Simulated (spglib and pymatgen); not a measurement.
Space group I4/mmm (No. 139); a = 3.241 Å, b = 3.241 Å, c = 12.062 Å, α = 90.00°, β = 90.00°, γ = 90.00°

```
atom  site  symmetry       x       y       z
----  ----  --------  ------  ------  ------
Hf      4e       4mm  0.0000  0.0000  0.3586
H       4d      -4m2  0.0000  0.5000  0.2500
Pd      2a     4/mmm  0.0000  0.0000  0.0000
```

### Question
What layers does a cut along (101) meet, and what is the surface unit cell?

### Answer
Surface mesh 3.241 Å × 6.452 Å, angle 104.5°, area 20.24 Å². The stacking repeats (up to a lateral shift) every 3.130 Å. Layers (atoms within 0.1 Å grouped), per mesh:

| layer | height (Å) | atoms | gap to next (Å) |
|---|---|---|---|
| 1 | 0.00 | Hf | 0.34 |
| 2 | 0.34 | H | 0.78 |
| 3 | 1.12 | Pd | 0.78 |
| 4 | 1.90 | H | 0.34 |
| 5 | 2.25 | Hf | 0.88 |

Structure: Materials Project mp-1069811, relaxed with DFT. Worked out with spglib and pymatgen to 0.01 Å.
